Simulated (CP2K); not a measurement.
The C K edge of borylethylene was computed by TDDFT (CP2K XAS_TDP, aug-cc-pVDZ, TDA) at these levels: BHandHLYP, PBEh(45%) and PBEh(45%) + GW2X. The first three lines of C2 (bonded to B, C and H) with a strength over 0.0015, energy in eV and strength:

```csv
run,first,second,third
1,279.89 (0.026),282.60 (0.031),283.85 (0.010)
2,286.02 (0.026),288.73 (0.031),289.98 (0.010)
3,282.21 (0.037),285.09 (0.023),285.89 (0.014)
```

Which run is which?

Run 1: PBEh(45%) (45 % exact exchange). Run 2: PBEh(45%) + GW2X (45 % exact exchange). Run 3: BHandHLYP (50 % exact exchange). Self-interaction lifts the core level, so the uncorrected lines rise with the share of exact exchange. The GW2X run keeps the spacings of its parent: 2.71 eV between the first two lines in run 2, 2.71 eV in run 1. Its shift is +6.13 eV, since the Kohn–Sham level at this share of exchange lies that far above the quasiparticle level.

Measured cost of this study's runs, whether or not they are used above (CP2K, core-level spectrum, C2H5B, 8 atoms, basis aug-cc-pVDZ), all on 2 threads of AMD EPYC 7B13 (Zen 3), shared host:

| level | runs | wall time |
| --- | --- | --- |
| PBEh(45%), all-electron | 2 | 19 to 62 s each |
| BHandHLYP, all-electron | 1 | 60 s |

[Banner, clock and machine lines of the logs are left out without a mark of their own.]

[Logs are printed without paths, hosts, clocks, repeated set-up lines and the standing remarks that a program may print on its own settings, such as how far it seeks lower states.]

[Hosts, paths, dates, database ids (printed as entryN), source tags and the programs' standing remarks are cut or masked in the printed files.]
